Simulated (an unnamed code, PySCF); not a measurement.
The pair A = PH3 (SMILES P) (first 4 atoms), B = CH3NO (SMILES NC=O); geometry from B3LYP-D3(BJ)/def2-TZVP.
(charge 0, multiplicity 1):
```tsv
atom	x (Å)	y (Å)	z (Å)
P	0.1640	0.5654	-0.2626
H	1.4398	0.9258	-0.7595
H	0.1494	-0.6993	-0.8989
H	-0.5472	1.2184	-1.2984
N	-0.5125	0.6899	3.3746
C	0.2585	-0.1715	4.0774
O	0.2219	-0.3264	5.2784
H	-1.1821	1.2609	3.8645
H	-0.4278	0.7636	2.3723
H	0.9493	-0.7390	3.4261
```

Frozen-core correlation. CBS: X⁻³ extrapolation of the correlation energy, Hartree–Fock from the larger set. MP2 and its Hartree–Fock in aug-cc-pV(T+d)Z are density fitted.

The values were computed with the unnamed code (Gaussian basis) for Hartree–Fock, density functionals and correlated methods; PySCF for the dispersion terms. Each number belongs to the level named beside it.

The monomers are drawn apart, rigid, along the line of their centres of mass. Counterpoise-corrected interaction energies (kcal/mol):

```
level                                                                 R = 5.668 Å  R = 6.751 Å
--------------------------------------------------------------------  -----------  -----------
PBE/def2-TZVPPD                                                           -1.3058      -0.5452
PBE-D3(BJ)/def2-TZVPPD                                                    -1.5717      -0.6288
wB97M-V/def2-TZVPPD                                                       -1.3572      -0.5849
MP2/CBS(aug-cc-pV(D+d)Z, aug-cc-pV(T+d)Z) + ΔCCSD(T)/aug-cc-pV(D+d)Z      -1.3804      -0.5819
```

**Question.** R is the distance of the centres of mass. Find the local exponent m of E ∝ R⁻ᵐ between the two points.

**Answer.** 
m = ln(E₁/E₂)/ln(R₂/R₁): PBE/def2-TZVPPD 5.0; PBE-D3(BJ)/def2-TZVPPD 5.2; wB97M-V/def2-TZVPPD 4.8; MP2/CBS(aug-cc-pV(D+d)Z, aug-cc-pV(T+d)Z) + ΔCCSD(T)/aug-cc-pV(D+d)Z 4.9. For scale, two fixed dipoles give m = 3, dipole and quadrupole 4, quadrupoles 5, and dispersion or dipole-induced dipole 6 at long range; at these distances several terms mix, and what is left of overlap and damping shifts m, so it need not match one of them.

The unnamed code is a program for electronic structure.
